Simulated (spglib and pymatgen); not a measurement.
Space group C2/c (No. 15); a = 5.0356 Å, b = 10.3620 Å, c = 11.0489 Å, α = 90.00°, β = 91.20°, γ = 90.00°

```json
[
 {"atom": "Fe", "site": "4e", "symmetry": "2", "x": "0.0000", "y": "0.0755", "z": "0.2500"},
 {"atom": "Fe", "site": "4d", "symmetry": "-1", "x": "0.2500", "y": "0.2500", "z": "0.5000"},
 {"atom": "P", "site": "8f", "symmetry": "1", "x": "0.0608", "y": "0.3969", "z": "0.0241"},
 {"atom": "P", "site": "8f", "symmetry": "1", "x": "0.0396", "y": "0.0928", "z": "0.0498"},
 {"atom": "P", "site": "8f", "symmetry": "1", "x": "0.2007", "y": "0.4273", "z": "0.2161"},
 {"atom": "P", "site": "8f", "symmetry": "1", "x": "0.2992", "y": "0.2322", "z": "0.2924"}
]
```

### Question
Generate every atomic position in the conventional cell.

### Answer
40 atoms, in fractional coordinates:

```csv
atom,x,y,z
Fe,0.0000,0.0755,0.2500
Fe,0.0000,0.9245,0.7500
Fe,0.5000,0.4245,0.7500
Fe,0.5000,0.5755,0.2500
Fe,0.2500,0.2500,0.5000
Fe,0.2500,0.7500,0.0000
Fe,0.7500,0.2500,0.0000
Fe,0.7500,0.7500,0.5000
P,0.0608,0.3969,0.0241
P,0.0608,0.6031,0.5241
P,0.4392,0.1031,0.9759
P,0.4392,0.8969,0.4759
P,0.5608,0.1031,0.5241
P,0.5608,0.8969,0.0241
P,0.9392,0.3969,0.4759
P,0.9392,0.6031,0.9759
P,0.0396,0.0928,0.0498
P,0.0396,0.9072,0.5498
P,0.4604,0.4072,0.9502
P,0.4604,0.5928,0.4502
P,0.5396,0.4072,0.5498
P,0.5396,0.5928,0.0498
P,0.9604,0.0928,0.4502
P,0.9604,0.9072,0.9502
P,0.2007,0.4273,0.2161
P,0.2007,0.5727,0.7161
P,0.2993,0.0727,0.7839
P,0.2993,0.9273,0.2839
P,0.7007,0.0727,0.7161
P,0.7007,0.9273,0.2161
P,0.7993,0.4273,0.2839
P,0.7993,0.5727,0.7839
P,0.2008,0.2678,0.7076
P,0.2008,0.7322,0.2076
P,0.2992,0.2322,0.2924
P,0.2992,0.7678,0.7924
P,0.7008,0.2322,0.2076
P,0.7008,0.7678,0.7076
P,0.7992,0.2678,0.7924
P,0.7992,0.7322,0.2924
```

The structure is the DFT-relaxed one (GGA, GGA+U or r2SCAN) of Materials Project entry mp-570553. (spglib and pymatgen; tolerance 0.01 Å.)
